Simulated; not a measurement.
**Zn5Pb: relaxing a made-up structure**

This structure for Zn5Pb is made up. Its elements were placed in a known structure type with a cell scaled to their sizes. What cell does the guess relax to, and how far off was it?

Method: DFT, PBEsol, plane-wave PAW, files of the set soft_1, scalar-relativistic, no spin, cell and ions relaxed at zero pressure; PAW set soft_1, in the first sound run; inputs show where later runs differ.

### 1. Starting point

Symmetry: Cm, No. 8, monoclinic system. Conventional cell: a = 10.880 Å, b = 3.208 Å, c = 7.437 Å, α = 90.00°, β = 111.09°, γ = 90.00°. Nearest to Pb lie 8 Zn at 2.71 to 2.92 Å. Nearest to Zn lie 2 Pb at 2.92 Å and 9 Zn at 3.14 to 3.21 Å. Nearest to Zn lie 10 Zn at 3.00 to 3.21 Å. Nearest to Zn lie 2 Pb at 2.82 Å and 9 Zn at 3.09 to 3.21 Å. Zn has 2 Pb at 2.71 Å and 4 Zn at 2.98 to 3.01 Å nearest. Zn has 2 Pb at 2.74 Å and 9 Zn at 2.98 to 3.21 Å nearest. Farther neighbours are not listed.

### 2. Relaxation of the guess

The guessed cell has no reason to be at equilibrium. It is relaxed with the atoms, within the space group of the guess.

Contents of input.yaml:

```yaml
crystal:
  lattice:
    - [5.44, -1.604, 0.0]
    - [5.44, 1.604, 0.0]
    - [-2.676085246, 0.0, 6.938842609]
  atoms:
    - { symbol: Pb, position: [0.6344, 0.6344, 0.7698] }
    - { symbol: Zn, position: [0.3086, 0.3086, 0.0874] }
    - { symbol: Zn, position: [0.6378, 0.6378, 0.2808] }
    - { symbol: Zn, position: [0.971, 0.971, 0.4665] }
    - { symbol: Zn, position: [0.2836, 0.2836, 0.636] }
    - { symbol: Zn, position: [0.9939, 0.9939, 0.9256] }
kpoints:
  mp_grid: { grid: [9, 9, 4] }
scf:
  occupations: { method: fermi_dirac, width: 0.05 }
hamiltonian:
  xc: pbesol
  pseudopotentials: { kind: paw, paw: { folder: soft_1 }, xc_functional: pbe }
relax:
  f_tol: 0.015
  max_steps: 70
  cell: {}
output:
  forces: true
  stress: true
```

Started as:

```console
dft run input.yaml --threads 4 --pin off --max-ram 10240MiB --backend cpu --events-out ev --progress --plain --runs-dir out
```

Numbers of over 12 decimals in the logs are rounded to 6 here.

Output:

```text
Engine: dft, aarch64-unknown-linux-gnu
Pseudopotentials: kind: paw
Pseudopotential: Pb, paw, valence charge 14, recommended cutoff 420 eV (normal), soft_1/Pb.paw
Pseudopotential: Zn, paw, valence charge 12, recommended cutoff 420 eV (normal), soft_1/Zn.paw
Functional definition: PBEsol
  exchange = pbesol_x
  correlation = pbesol_c
Crystal: 6 atoms, lattice volume = 121.093 Å³
Basis set: ecut = 420 eV, 2383 PW (Γ), exchange–correlation on 80×80×100 points (8 copies of the dense FFT grid, shifted against one another)
Bands: 45, of which v1, the nominal top of the filled ones, is band 37 counted from 1 (36 counted from 0)
Symmetry: 2 space group operations
Space group: Cm (ITA 8), of the structure as read, at distance tolerance 4.9e-5 Å
k-points: 95 of 324 (time reversal used)
Non-local potential: Pb, projectors of the file, l = 0: 2, l = 1: 2, l = 2: 2, l = 3: 1
Non-local potential: Zn, projectors of the file, l = 0: 2, l = 1: 2, l = 2: 3, l = 3: 1
PAW form: soft (Blöchl's): semilocal exchange-correlation on the pseudo side does not see the compensation charge
PAW frozen core: Pb, regenerated for the run's functional, and the local potential with it (the file was generated under x = pbe(κ = 0.804, μ = 0.219515), c = pbe(β = 0.066725))
PAW frozen core: Zn, regenerated for the run's functional, and the local potential with it (the file was generated under x = pbe(κ = 0.804, μ = 0.219515), c = pbe(β = 0.066725))
PAW one-centre angular grid: Pb, 590 points (default); XC on 64 Gauss nodes
PAW one-centre angular grid: Zn, 590 points (default); XC on 64 Gauss nodes
Initial density: superposition of atomic densities (chi_scale 0.1, normalization cell, long waves kept (reshape's long-wave potential 0.18 eV rms))
Initial wavefunctions: pseudopotential atomic-orbital guess
Functional: x = pbesol(κ = 0.804, μ = 0.123457), c = pbesol(β = 0.046)
SCF iter   1: F=—  HF=-28160.194604 eV  |F-HF|=—  |Δ(HF+E_count)|=         —  Δρ=3.36e-2  dr2=5.56e0  ethr=3.10e-3  ⟨swp⟩=10.0  Hψ=22231  notcnv=0  defer=21
preconditioner: auto → Kerker (q_TF=auto, 2.513 Å⁻¹)  [metal: Δε(μ)=0.032 eV  Ē_g=10.813 eV  σ=0.050 eV  W_gap=0.16  n_scr=30 (ndim 8)  ℏωp=29.0 eV  f_vac=0.000  D(μ)=2.12/eV (n_scr^D=8)]
SCF iter   2: F=—  HF=-28159.360425 eV  |F-HF|=—  |Δ(HF+E_count)|=   8.34e-1  Δρ=1.95e-2  dr2=2.34e0  ethr=3.10e-3  ⟨swp⟩=3.0  Hψ=9568  notcnv=0  defer=144
SCF iter   3: F=—  HF=-28158.892806 eV  |F-HF|=—  |Δ(HF+E_count)|=   4.68e-1  Δρ=9.24e-3  dr2=2.09e-1  ethr=3.10e-3  ⟨swp⟩=3.2  Hψ=8660  notcnv=0  defer=144
SCF iter   4: F=—  HF=-28158.865345 eV  |F-HF|=—  |Δ(HF+E_count)|=   2.75e-2  Δρ=8.74e-3  dr2=4.72e-2  ethr=2.83e-4  ⟨swp⟩=3.2  Hψ=8997  notcnv=0  defer=148
SCF iter   5: F=—  HF=-28158.843247 eV  |F-HF|=—  |Δ(HF+E_count)|=   2.21e-2  Δρ=1.25e-3  dr2=2.35e-3  ethr=6.38e-5  ⟨swp⟩=2.0  Hψ=7828  notcnv=0  defer=149
SCF iter   6: F=—  HF=-28158.843144 eV  |F-HF|=—  |Δ(HF+E_count)|=   1.03e-4  Δρ=4.05e-4  dr2=6.61e-4  ethr=3.18e-6  ⟨swp⟩=2.0  Hψ=8376  notcnv=0  defer=149
SCF iter   7: F=—  HF=-28158.843056 eV  |F-HF|=—  |Δ(HF+E_count)|=   8.81e-5  Δρ=1.90e-4  dr2=4.73e-5  ethr=8.93e-7  ⟨swp⟩=2.4  Hψ=5899  notcnv=0  defer=149
SCF iter   8: F=—  HF=-28158.843106 eV  |F-HF|=—  |Δ(HF+E_count)|=   4.96e-5  Δρ=2.48e-4  dr2=3.80e-5  ethr=6.39e-8  ⟨swp⟩=2.0  Hψ=7107  notcnv=0  defer=149
SCF iter   9: F=—  HF=-28158.843088 eV  |F-HF|=—  |Δ(HF+E_count)|=   1.78e-5  Δρ=2.58e-5  dr2=1.84e-6  ethr=5.13e-8  ⟨swp⟩=2.0  Hψ=6852  notcnv=0  defer=149
SCF iter  10: F=—  HF=-28158.843087 eV  |F-HF|=—  |Δ(HF+E_count)|=   4.14e-7  Δρ=9.97e-6  dr2=1.43e-7  ethr=2.49e-9  ⟨swp⟩=2.0  Hψ=7002  notcnv=0  defer=149
SCF iter  11: F=-28158.843087 eV  HF=-28158.843087 eV  |F-HF|=4.57e-8  |Δ(HF+E_count)|=   1.04e-8  Δρ=6.48e-6  dr2=2.84e-8  ethr=1.35e-10  ⟨swp⟩=4.5  Hψ=14917  notcnv=0
SCF 1 converged in 11 iterations: F = -28158.843087 eV  dr2 = 2.84e-8
  greatest PAW one-centre occupation: 0.984 electrons in one spin orbital (limit 2), on the Zn atom at site 2 (counted from 0), in its partial waves of l = 2
relax step   1: F+E_penalty+E_count = -28158.84308727 eV  Δ(F+E_penalty+E_count) = +0.000e0 eV  max|allowed force component| = 1.351e0 eV/Å  Δτ_max = 0.0000 Å  P = -1.108 GPa  Ω = 121.093 Å³  (11 SCF iters, dr2 threshold 1.00e-7 eV, accepted)
Crystal: 6 atoms, lattice volume = 116.905 Å³
Basis set: ecut = 420 eV, 2285 PW (Γ), exchange–correlation on 80×80×100 points (8 copies of the dense FFT grid, shifted against one another)
Initial density: handed on by an earlier stage of this run
Initial wavefunctions: those handed on with the density
iter 1 solved again at ethr=1.58e-4 eV; its pass at ethr=3.10e-3 eV (dr2=1.17e-1 eV) is discarded
SCF iter   1: F=—  HF=-28159.702836 eV  |F-HF|=—  |Δ(HF+E_count)|=         —  Δρ=7.37e-3  dr2=1.20e-1  ethr=1.58e-4  ⟨swp⟩=2.5  Hψ=26622  notcnv=0
preconditioner: auto → Kerker (q_TF=auto, 2.528 Å⁻¹)  [metal: Δε(μ)=0.056 eV  Ē_g=11.219 eV  σ=0.050 eV  W_gap=0.27  n_scr=28 (ndim 8)  ℏωp=29.5 eV  f_vac=0.000  D(μ)=1.89/eV (n_scr^D=6)]
SCF iter   2: F=—  HF=-28159.690320 eV  |F-HF|=—  |Δ(HF+E_count)|=   1.25e-2  Δρ=4.08e-3  dr2=5.70e-2  ethr=1.58e-4  ⟨swp⟩=2.1  Hψ=4975  notcnv=0
SCF iter   3: F=—  HF=-28159.684906 eV  |F-HF|=—  |Δ(HF+E_count)|=   5.41e-3  Δρ=3.36e-3  dr2=9.85e-3  ethr=7.70e-5  ⟨swp⟩=2.6  Hψ=8053  notcnv=0  defer=1
SCF iter   4: F=—  HF=-28159.679952 eV  |F-HF|=—  |Δ(HF+E_count)|=   4.95e-3  Δρ=9.74e-4  dr2=1.03e-3  ethr=1.33e-5  ⟨swp⟩=2.0  Hψ=8080  notcnv=0  defer=13
SCF iter   5: F=—  HF=-28159.679706 eV  |F-HF|=—  |Δ(HF+E_count)|=   2.46e-4  Δρ=1.24e-4  dr2=3.45e-5  ethr=1.39e-6  ⟨swp⟩=2.2  Hψ=7594  notcnv=0  defer=13
SCF iter   6: F=—  HF=-28159.679748 eV  |F-HF|=—  |Δ(HF+E_count)|=   4.24e-5  Δρ=1.47e-4  dr2=1.43e-5  ethr=4.66e-8  ⟨swp⟩=2.0  Hψ=7074  notcnv=0  defer=13
SCF iter   7: F=—  HF=-28159.679750 eV  |F-HF|=—  |Δ(HF+E_count)|=   2.38e-6  Δρ=1.31e-4  dr2=1.02e-5  ethr=1.94e-8  ⟨swp⟩=2.0  Hψ=7081  notcnv=0  defer=13
SCF iter   8: F=-28159.679744 eV  HF=-28159.679744 eV  |F-HF|=7.49e-9  |Δ(HF+E_count)|=   6.16e-6  Δρ=1.72e-5  dr2=3.10e-7  ethr=8.11e-10  ⟨swp⟩=3.9  Hψ=18663  notcnv=0
SCF 2 converged in 8 iterations: F = -28159.679744 eV  dr2 = 3.10e-7
  greatest PAW one-centre occupation: 0.983 electrons in one spin orbital (limit 2), on the Zn atom at site 2 (counted from 0), in its partial waves of l = 2
[...]
relax step   7: F+E_penalty+E_count = -28161.04751748 eV  Δ(F+E_penalty+E_count) = -6.437e-2 eV  max|allowed force component| = 5.788e-2 eV/Å  Δτ_max = 0.0779 Å  P = +0.195 GPa  Ω = 104.965 Å³  energy of the carried Pulay correction = +9.306e-3 eV  (8 SCF iters, dr2 threshold 6.00e-7 eV, accepted)
relax step   8: F+E_penalty+E_count = -28161.05241707 eV  Δ(F+E_penalty+E_count) = -4.900e-3 eV  max|allowed force component| = 5.113e-2 eV/Å  Δτ_max = 0.0285 Å  P = +0.311 GPa  Ω = 104.741 Å³  energy of the carried Pulay correction = +9.452e-3 eV  (6 SCF iters, dr2 threshold 6.00e-7 eV, accepted)
relax step   9: F+E_penalty+E_count = -28161.05262828 eV  Δ(F+E_penalty+E_count) = -2.112e-4 eV  max|allowed force component| = 2.525e-2 eV/Å  Δτ_max = 0.0376 Å  P = -0.552 GPa  Ω = 105.795 Å³  energy of the carried Pulay correction = +8.770e-3 eV  (7 SCF iters, dr2 threshold 6.00e-7 eV, accepted)
relax step  10: F+E_penalty+E_count = -28161.05499529 eV  Δ(F+E_penalty+E_count) = -2.367e-3 eV  max|allowed force component| = 5.159e-2 eV/Å  Δτ_max = 0.0137 Å  P = +0.103 GPa  Ω = 104.862 Å³  energy of the carried Pulay correction = +9.373e-3 eV  (7 SCF iters, dr2 threshold 6.00e-7 eV, accepted)
relax step  11: F+E_penalty+E_count = -28161.05611034 eV  Δ(F+E_penalty+E_count) = -1.115e-3 eV  max|allowed force component| = 1.062e-2 eV/Å  Δτ_max = 0.0141 Å  P = +0.070 GPa  Ω = 104.756 Å³  energy of the carried Pulay correction = +9.442e-3 eV  (5 SCF iters, dr2 threshold 3.87e-7 eV, accepted)
relax step  12: F+E_penalty+E_count = -28161.05590748 eV  Δ(F+E_penalty+E_count) = +2.029e-4 eV  max|allowed force component| = 1.154e-2 eV/Å  Δτ_max = 0.0115 Å  P = +0.032 GPa  Ω = 104.769 Å³  energy of the carried Pulay correction = +9.434e-3 eV  (6 SCF iters, dr2 threshold 7.12e-8 eV, rejected (line search))
relax step  13: F+E_penalty+E_count = -28161.05613845 eV  Δ(F+E_penalty+E_count) = -2.811e-5 eV  max|allowed force component| = 9.382e-3 eV/Å  Δτ_max = 0.0044 Å  P = -0.044 GPa  Ω = 104.958 Å³  energy of the carried Pulay correction = +9.311e-3 eV  (10 SCF iters, accepted)
relax step  14: F+E_penalty+E_count = -28161.05626958 eV  Δ(F+E_penalty+E_count) = -1.311e-4 eV  max|allowed force component| = 1.982e-3 eV/Å  Δτ_max = 0.0033 Å  P = -0.004 GPa  Ω = 104.856 Å³  energy of the carried Pulay correction = +9.377e-3 eV  (6 SCF iters, dr2 threshold 1.17e-8 eV, accepted)
relax step  15: F+E_penalty+E_count = -28161.05266365 eV  Δ(F+E_penalty+E_count) = +3.606e-3 eV  max|allowed force component| = 2.095e-3 eV/Å  Δτ_max = 0.0000 Å  P = -0.050 GPa  Ω = 104.856 Å³  stress off target by 6.98e-2 GPa  SCF on the basis re-selected at this cell (its energy is not comparable with the rows above)  (10 SCF iters)
relax step  16: F+E_penalty+E_count = -28161.05273081 eV  Δ(F+E_penalty+E_count) = -6.716e-5 eV  max|allowed force component| = 8.149e-4 eV/Å  Δτ_max = 0.0005 Å  P = +0.006 GPa  Ω = 104.770 Å³  energy of the carried Pulay correction = +4.697e-5 eV  (5 SCF iters, dr2 threshold 1.22e-8 eV, accepted)
iter 1 solved again at ethr=1.20e-7 eV; its pass at ethr=3.10e-3 eV (dr2=8.86e-5 eV) is discarded
SCF iter   1: F=—  HF=-28161.052682 eV  |F-HF|=—  |Δ(HF+E_count)|=         —  Δρ=4.82e-6  dr2=1.03e-8  ethr=1.20e-7  ⟨swp⟩=3.3  Hψ=35238  notcnv=0
eigensolver tolerance schedule: the retry pair's looser diagonalisation over-reported the residual by 8599.00 of it (diagonalisation noise at 0.50 of the residual, at the tolerance the schedule requests for it); recorded, not acted on — ethr = c·dr2/N_el stays at c = 1.0e-1
preconditioner: auto → Kerker (q_TF=auto, 2.575 Å⁻¹)  [metal: Δε(μ)=0.064 eV  Ē_g=11.892 eV  σ=0.050 eV  W_gap=0.31  n_scr=32 (ndim 8)  ℏωp=31.2 eV  f_vac=0.000  D(μ)=1.27/eV (n_scr^D=2)]
SCF iter   2: F=—  HF=-28161.052689 eV  |F-HF|=—  |Δ(HF+E_count)|=   6.42e-6  Δρ=5.74e-6  dr2=1.49e-8  ethr=1.39e-11  ⟨swp⟩=3.1  Hψ=8806  notcnv=0
SCF iter   3: F=—  HF=-28161.052689 eV  |F-HF|=—  |Δ(HF+E_count)|=  9.53e-10  Δρ=1.39e-6  dr2=1.91e-9  ethr=1.39e-11  ⟨swp⟩=2.0  Hψ=6732  notcnv=0
SCF iter   4: F=—  HF=-28161.052689 eV  |F-HF|=—  |Δ(HF+E_count)|=   1.06e-9  Δρ=5.93e-7  dr2=3.83e-10  ethr=2.58e-12  ⟨swp⟩=2.7  Hψ=7379  notcnv=0
SCF iter   5: F=—  HF=-28161.052689 eV  |F-HF|=—  |Δ(HF+E_count)|=  1.49e-10  Δρ=3.69e-7  dr2=2.27e-10  ethr=1.00e-12  ⟨swp⟩=2.6  Hψ=7389  notcnv=0
SCF iter   6: F=—  HF=-28161.052689 eV  |F-HF|=—  |Δ(HF+E_count)|=  3.64e-12  Δρ=3.80e-7  dr2=9.76e-11  ethr=1.00e-12  ⟨swp⟩=2.0  Hψ=6603  notcnv=0
SCF iter   7: F=-28161.052689 eV  HF=-28161.052689 eV  |F-HF|=0.00e0  |Δ(HF+E_count)|=  4.37e-11  Δρ=4.12e-8  dr2=4.32e-12  ethr=1.00e-12  ⟨swp⟩=4.4  Hψ=14738  notcnv=0
SCF 17 converged in 7 iterations: F = -28161.052689 eV  dr2 = 4.32e-12
relax step  17: F+E_penalty+E_count = -28161.05268857 eV  Δ(F+E_penalty+E_count) = +4.223e-5 eV  max|allowed force component| = 8.190e-4 eV/Å  Δτ_max = 0.0000 Å  P = +0.006 GPa  Ω = 104.770 Å³  stress off target by 1.71e-2 GPa  SCF on the basis re-selected at this cell (its energy is not comparable with the rows above)  (7 SCF iters)
basis re-selected at this cell: Δ(F+E_penalty+E_count) = +4.223e-5 eV, ΔP = +0.000 GPa vs the last step (what re-selecting the basis moved, of the pressure what is left beyond the Pulay correction that the steps carried, after the strain that the cell walked since its last selection, with what the two solves' SCF thresholds leave and, on support functions, any second-order correction that the steps lacked; it is no m [...]
SCF converged after 7 iterations
Free energy (F): -28161.052689 eV
Harris-Foulkes:  -28161.052689 eV  (|F-HF|=0.00e0)
Internal energy: -28161.041787 eV  (E = F + TS)
E sigma→0 (E₀):  -28161.047238 eV
Entropy (-TS):   -0.010902 eV (-1.817 meV/atom)
Fermi energy:    11.001349 eV
--- Per-component energies (eV) ---
  E_band       = 209.436779
  E_kinetic    = 1034.110677
  E_local      = -10362.122053  (includes V_loc(G=0)·N_el)
  E_nonlocal   = 4397.150438
  E_hartree    = 3945.524488
  E_xc         = -594.858223
  E_vxc        = -397.445706  (∫ρ·V_xc dr)
  E_paw        = -19533.581559  (= ΣΔE_a)
  E_vpaw       = -2353.304114  (= ΣTr[D̂ρ^β])
  E_aug_tail   = -0.001343  (compensation charges beyond the density's cutoff)
  E_ewald      = -7051.313161
  E_core_change = 4.048949  (= ΣΔE_core)
  E_smearing   = -0.010902  (= −TS)
  E_closure    = 0.000000  (closes the sum)
  Σ components = -28161.052689   (vs F -28161.052689, Δ=0.00e0)
--- Forces (eV/Å), atoms counted from 1 ---
  atom   1  Pb     0.00015400     0.00000000    -0.00013901
  atom   2  Zn     0.00030482    -0.00000000    -0.00081900
  atom   3  Zn     0.00010800    -0.00000000     0.00042744
  atom   4  Zn    -0.00044551     0.00000000     0.00007895
  atom   5  Zn     0.00008610    -0.00000000     0.00032689
  atom   6  Zn    -0.00020740     0.00000000     0.00012472
  max |Σ_I F_I| component: 1.25e-8 eV/Å
--- Stress (GPa, compression-positive) ---
        0.010293      -0.000000       0.009928
       -0.000000       0.004100       0.000000
        0.009928       0.000000       0.002732
  P = ⅓ Tr σ = 0.0057 GPa (0.057 kbar)
--- Relaxed structure (15 steps of the walk, 14 accepted, 2 SCFs on fresh bases) ---
  F+E_penalty+E_count = -28161.05268857 eV   max|allowed force component| = 8.190e-4 eV/Å   (the final SCF, on the basis selected at the relaxed cell)
  cell:  # Å, volume = 104.7697 Å³
    - [4.208905, -1.668346, -0.212496]
    - [4.208905, 1.668346, -0.212496]
    - [-2.341520, 0.0, 7.578415]
  atoms:
    - { symbol: Pb, position: [0.638213, 0.638213, 0.777692] }
    - { symbol: Zn, position: [0.310784, 0.310784, 0.139061] }
    - { symbol: Zn, position: [0.638208, 0.638208, 0.277659] }
    - { symbol: Zn, position: [0.965671, 0.965671, 0.416359] }
    - { symbol: Zn, position: [0.288887, 0.288887, 0.544823] }
    - { symbol: Zn, position: [0.987537, 0.987537, 1.010506] }
```

The job ended after 3.7 min (4 threads of Arm Neoverse V1, shared host; peak memory 0.91 GiB; 15 min of CPU time).

Relaxation path:

| step | energy less that of the first step (eV) | largest force component (eV/Å) | pressure (GPa) | volume (Å³) |
| --- | --- | --- | --- | --- |
| 1 | 0.0000 | 1.3508 | -1.11 | 121.09 |
| 2 | -0.8367 | 0.7884 | -2.93 | 116.90 |
| 3 | -1.4280 | 0.4017 | 0.65 | 105.96 |
| 4 | -1.6598 | 0.1508 | -0.24 | 106.00 |
| 5 | -1.8769 | 0.2511 | 1.09 | 103.44 |
| 6 | -2.1401 | 0.0975 | 0.55 | 103.87 |
| 7 | -2.2044 | 0.0579 | 0.20 | 104.96 |
| 8 | -2.2093 | 0.0511 | 0.31 | 104.74 |
| 9 | -2.2095 | 0.0253 | -0.55 | 105.79 |
| 10 | -2.2119 | 0.0516 | 0.10 | 104.86 |
| 11 | -2.2130 | 0.0106 | 0.07 | 104.76 |
| 12 | -2.2128 | 0.0115 | 0.03 | 104.77 |
| 13 | -2.2131 | 0.0094 | -0.04 | 104.96 |
| 14 | -2.2132 | 0.0020 | 0.00 | 104.86 |
| 15* | -2.2096 | 0.0021 | -0.05 | 104.86 |
| 16 | -2.2096 | 0.0008 | 0.01 | 104.77 |
| 17* | -2.2096 | 0.0008 | 0.01 | 104.77 |

Relaxation steps marked * repeat the geometry before them on a plane-wave basis chosen anew for their cell, so energy and pressure can jump there. Relaxation step 12 was tried and not accepted.

The run keeps the 2 symmetry operations that it works with, so distortions that break them were not tested.

| cell as run | before | after | change |
| --- | --- | --- | --- |
| a (Å) | 5.672 | 4.532 | -20.1 % |
| b (Å) | 5.672 | 4.532 | -20.1 % |
| c (Å) | 7.437 | 7.932 | +6.7 % |
| α (°) | 110.19 | 108.60 | -1.4 % |
| β (°) | 110.19 | 108.60 | -1.4 % |
| γ (°) | 32.86 | 43.20 | +31.5 % |
| volume (Å³/atom) | 20.18 | 17.46 | -13.5 % |

The atoms that moved most (Å, as changes of fractional coordinates times the final cell):

| atom | dx | dy | dz | length |
| --- | --- | --- | --- | --- |
| Zn5 | 0.258 | 0.000 | -0.693 | 0.740 |
| Zn6 | -0.252 | 0.000 | 0.646 | 0.694 |
| Zn2 | -0.103 | 0.000 | 0.391 | 0.404 |
| Zn4 | 0.073 | 0.000 | -0.378 | 0.385 |
| Pb1 | 0.014 | 0.000 | 0.058 | 0.060 |
| Zn3 | 0.011 | 0.000 | -0.024 | 0.026 |

Final coordinates:

```xyz
6
Lattice="4.2089 -1.6683 -0.2125 4.2089 1.6683 -0.2125 -2.3415 0.0000 7.5784" Properties=species:S:1:pos:R:3 pbc="T T T"
Pb    3.5514    0.0000    5.6224
Zn    2.2905    0.0000    0.9218
Zn    4.7222    0.0000    1.8330
Zn    7.1539    0.0000    2.7449
Zn    1.1561    0.0000    4.0061
Zn    5.9468    0.0000    7.2383
```

Numbers from this step:

```
free energy             : -28161.0527 eV
energy at zero smearing : -28161.0472 eV
smearing term TS        : 0.01090 eV
Fermi energy            : 11.00 eV
electrons               : 74
symmetry operations     : 2
pressure                : 0.005708 GPa
```

The shortest distance of each pair, which need not be the same contact before and after:

| pair | guess (Å) | relaxed (Å) |
| --- | --- | --- |
| Zn–Zn | 2.983 | 2.560 |
| Pb–Zn | 2.713 | 2.889 |
| Pb–Pb | 3.208 | 3.337 |

The relaxation ends with a largest force component of 8.2e-4 eV/Å and a pressure of 0.01 GPa.

(Part 1 of 2 ends here.)

[Logs are printed without paths, hosts, clocks, repeated set-up lines and the standing remarks that a program may print on its own settings, such as how far it seeks lower states.]

[Hosts, paths, dates, database ids (printed as entryN), source tags and the programs' standing remarks are cut or masked in the printed files.]
